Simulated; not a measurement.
Input and output of a self-consistent single point for PbO2 (Cmm2, 6 atoms in the cell) (unnamed code).

Level of theory: PBE, harder PAW files (source: dft) (plane waves; the unnamed code).

The change in words: lattice scaled by 0.98; basis.ecutwfc: 420 eV → 510 eV; hamiltonian.pseudopotentials: {kind: paw} (the program's default PAW files) → {kind: paw, source: dft}. Reference geometry:
```yaml
crystal:
  lattice:
    - [4.97488, 0.00000, 0.00000]
    - [0.00000, 4.97488, 0.00000]
    - [0.00000, 0.00000, 3.40017]
  atoms:
    - { symbol: Pb, position: [0.00000, 0.00000, 0.01470] }
    - { symbol: Pb, position: [0.50000, 0.50000, 0.50000] }
    - { symbol: O, position: [0.30700, 0.30700, 0.00000] }
    - { symbol: O, position: [0.80700, 0.19300, 0.50000] }
    - { symbol: O, position: [0.19300, 0.80700, 0.50000] }
    - { symbol: O, position: [0.69300, 0.69300, 0.00000] }
```

Reference input (self-consistent single point, DFT, PBE, plane waves, default PAW files): basis.ecutwfc = 420 eV; kpoints.mp_grid.grid = 5 5 7; hamiltonian.xc = pbe; hamiltonian.pseudopotentials = {kind: paw} (the program's default PAW files); scf.occupations.method = fermi_dirac; scf.occupations.width = 0.1 eV. This run's input differs from it in these lines:

Input for the unnamed code:
```diff
@@ -2,5 +2,5 @@
   lattice:
-    - [4.97488000, 0.00000000, 0.00000000]
-    - [0.00000000, 4.97488000, 0.00000000]
-    - [0.00000000, 0.00000000, 3.40017000]
+    - [4.87538200, 0.00000000, 0.00000000]
+    - [0.00000000, 4.87538200, 0.00000000]
+    - [0.00000000, 0.00000000, 3.33216700]
   atoms:
@@ -13,3 +13,3 @@
 basis:
-  ecutwfc: 420.0 eV
+  ecutwfc: 510.0 eV
 kpoints:
@@ -18,3 +18,3 @@
   xc: pbe
-  pseudopotentials: { kind: paw }
+  pseudopotentials: { kind: paw, source: dft }
 scf:
```

Output (repeated stretches shortened):

```
SCF iter   1: F=—  HF=-32849.138381 eV  |F-HF|=—  |Δ(HF+E_count)|=         —  Δρ=8.07e-2  dr2=3.77e0  ethr=3.10e-3  ⟨swp⟩=5.4  Hψ=4918  notcnv=0  defer=3
all-band conjugate gradients solve this SCF's bands
preconditioner: auto → Resta (q_TF=auto, 2.660 Å⁻¹)
SCF iter   2: F=—  HF=-32848.257194 eV  |F-HF|=—  |Δ(HF+E_count)|=   8.81e-1  Δρ=3.86e-2  dr2=5.75e-1  ethr=3.10e-3  ⟨swp⟩=2.7  Hψ=2747  notcnv=0  defer=77
   [... lines left out ...]
SCF iter   6: F=—  HF=-32848.178979 eV  |F-HF|=—  |Δ(HF+E_count)|=   6.15e-4  Δρ=9.07e-4  dr2=5.83e-4  ethr=5.89e-7  ⟨swp⟩=2.0  Hψ=2333  notcnv=0  defer=77
SCF iter   7: F=—  HF=-32848.178897 eV  |F-HF|=—  |Δ(HF+E_count)|=   8.18e-5  Δρ=1.21e-4  dr2=9.98e-6  ethr=5.89e-7  ⟨swp⟩=2.0  Hψ=1784  notcnv=0  defer=77
SCF iter   8: F=—  HF=-32848.178891 eV  |F-HF|=—  |Δ(HF+E_count)|=   5.89e-6  Δρ=1.66e-5  dr2=2.06e-7  ethr=1.47e-8  ⟨swp⟩=2.0  Hψ=2384  notcnv=0  defer=77
SCF iter   9: F=-32848.178892 eV  HF=-32848.178892 eV  |F-HF|=1.28e-8  |Δ(HF+E_count)|=   1.67e-7  Δρ=3.15e-6  dr2=9.25e-9  ethr=1.47e-10  ⟨swp⟩=9.6  Hψ=6320  notcnv=0
SCF 1 converged in 9 iterations: F = -32848.178892 eV  dr2 = 9.25e-9
Free energy (F): -32848.178892 eV
Internal energy: -32848.171089 eV  (E = F + TS)
E sigma→0 (E₀):  -32848.174990 eV
Entropy (-TS):   -0.007803 eV (-1.300 meV/atom)
Fermi energy:    10.941185 eV
--- Forces (eV/Å), atoms counted from 1 ---
  atom   1  Pb     0.00000000     0.00000000    -0.97184604
  atom   2  Pb     0.00000000    -0.00000000     0.00492938
  atom   3  O     -0.11287683    -0.11287683    -0.01183129
  atom   4  O     -0.14554816     0.14554816     0.49528063
  atom   5  O      0.14554816    -0.14554816     0.49528063
  atom   6  O      0.11287683     0.11287683    -0.01183129
--- Stress (GPa, compression-positive) ---
       16.882339      -0.169308      -0.000000
       -0.169308      16.882339      -0.000000
       -0.000000      -0.000000      22.514452
  P = ⅓ Tr σ = 18.7597 GPa (187.597 kbar)
  The stress holds the Pulay correction. Without it, at fixed plane waves, as pw.x and ABINIT print it: P = -2.7764 GPa
```

The run converged in 9 iterations. Against the reference run the pressure goes from 7.43 to 18.76 GPa and the largest force goes from 0.763 to 0.972 eV/Å.

The starting cell has typed, rounded lattice constants, without a prior relaxation at this level. Its lattice was rescaled by up to half a per cent. One atom was moved a little off its site on purpose. For this run, on top of that: lattice scaled by 0.98. The unnamed code's pressure includes its estimate of the finite-basis (Pulay) stress. Without the estimate this run gives -2.78 GPa. The cutoff lies below the one recommended for these files. A gap is left out here, as mesh or smearing make it unsure.
